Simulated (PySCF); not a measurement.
Gas-phase reaction: Si₂H₅ + SiH₄ → 3 SiH₃

Energies from PySCF (xtb for GFN2), thermal terms from the rigid-rotor harmonic-oscillator model, ideal gas at 1 bar. † marks an energy on the PBE0/def2-TZVP geometry and frequencies; other levels use their own. 6-31G* has spherical d functions here. Open shells (unrestricted): Si₂H₅ (multiplicity 2), SiH₃ (multiplicity 2); the rest are closed-shell singlets. GFN2 has no spin-polarisation term. B3LYP is the form with VWN-RPA correlation. Si₂H₅: computed as isolated molecules; such fragments, hydroxides, amides, oligomers or adducts are transient or little studied in the gas. The harmonic model lacks anharmonicity and excited electronic states, which grow with temperature; levels with a mode under 35 cm⁻¹ are left out. Internal rotation in Si₂H₅ is treated as a harmonic vibration of one conformer, which makes the entropy rough.

```
level               ΔE electronic, kJ  ΔH°(298 K), kJ  ΔS°(298 K), J/K  ΔG°(1200 K), kJ
------------------  -----------------  --------------  ---------------  ---------------
B3LYP/6-31G*                      323             310              155              129
GFN2-xTB                          344             336              155              155
HF/6-31G*                         255             241              156               57
PBE/def2-SVP                      329             316              153              137
ωB97M-V/def2-TZVP†                350             337              154              156
ωB97X-V/def2-TZVP†                353             340              154              160
```
ΔH° is lowest at HF/6-31G* and highest at ωB97X-V/def2-TZVP†. No reference value is set beside these.
